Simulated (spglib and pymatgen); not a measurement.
The cell below is in an arbitrary setting: basis, origin, orientation and order of atoms are not standard.

```
CELL_PARAMETERS angstrom
     -1.35156     0.63384     5.32508
      1.14527    -3.72649    -0.74492
      2.34300     1.90784     4.63200
ATOMIC_POSITIONS crystal
  Gd 0.61397 0.20565 0.25950
  Ni 0.86397 0.95565 0.50950
  Ni 0.36397 0.45565 0.00950
  Si 0.24273 0.83441 0.88826
  Si 0.98521 0.57689 0.63074
```

Determine the space group and list the independent atoms.

Tetragonal, point group 4/mmm, Pearson symbol tI10; the primitive cell holds 5 atoms. Sites, in one of the equivalent choices of origin:

Space group I4/mmm (No. 139); a = b = 3.9690 Å, c = 9.5306 Å, α = β = γ = 90.00°

| atom | site | symmetry | x | y | z |
|---|---|---|---|---|---|
| Gd | 2a | 4/mmm | 0.0000 | 0.0000 | 0.0000 |
| Si | 4e | 4mm | 0.0000 | 0.0000 | 0.3712 |
| Ni | 4d | -4m2 | 0.0000 | 0.5000 | 0.2500 |

Structure: Materials Project mp-20956, relaxed with DFT. By spglib and pymatgen, symprec 0.01 Å.
